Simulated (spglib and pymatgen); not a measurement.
## KNaW(OF₂)₂ structure problem

Space group P4/nmm, origin choice 1 (No. 129); a = b = 6.170 Å, c = 8.393 Å, α = β = γ = 90.00°

```
atom  site  symmetry       x       y       z
----  ----  --------  ------  ------  ------
K       2a      -4m2  0.0000  0.0000  0.0000
Na      2c       4mm  0.5000  0.0000  0.2737
W       2c       4mm  0.0000  0.5000  0.2411
O       2c       4mm  0.0000  0.5000  0.4557
O       2c       4mm  0.0000  0.5000  0.0183
F       8j       ..m  0.2262  0.2738  0.2323
```

### Question
List the strongest reflections for Cu Kα radiation (λ = 1.54184 Å).

### Answer
Simulated powder pattern, Cu Kα, λ = 1.54184 Å (kinematic, ideal powder, no thermal factors, no anomalous dispersion; the 30 strongest lines at most, above 1 %, up to 2θ = 90°):

| 2θ (°) | I/Imax (%) | hkl |
|---|---|---|
| 10.54 | 9.6 | (001) |
| 17.84 | 100 | (101) |
| 20.36 | 49 | (110) |
| 21.17 | 24 | (002) |
| 28.94 | 21 | (200) |
| 29.53 | 45 | (112) |
| 34.21 | 31 | (211) |
| 35.22 | 14 | (103) |
| 41.39 | 24 | (220) |
| 43.11 | 9.3 | (004) |
| 45.41 | 5.5 | (301) |
| 46.21 | 10 | (213) |
| 46.55 | 11 | (310) |
| 46.94 | 12 | (222) |
| 48.12 | 8.5 | (114) |
| 51.67 | 19 | (312) |
| 52.76 | 7.5 | (204) |
| 54.75 | 13 | (321) |
| 56.84 | 5.6 | (105) |
| 59.98 | 6.9 | (400) |
| 61.30 | 12 | (224) |
| 63.11 | 7.1 | (411) |
| 63.76 | 6.7 | (323) |
| 65.03 | 6.3 | (215) |
| 65.31 | 6.5 | (314) |
| 68.26 | 4.8 | (332) |
| 76.68 | 5.5 | (404) |
| 78.32 | 5.5 | (431)+(501) |
| 80.08 | 4.8 | (325) |
| 83.07 | 5.4 | (512) |

Structure: Materials Project mp-1189134, relaxed with DFT. Worked out with spglib and pymatgen to 0.01 Å.
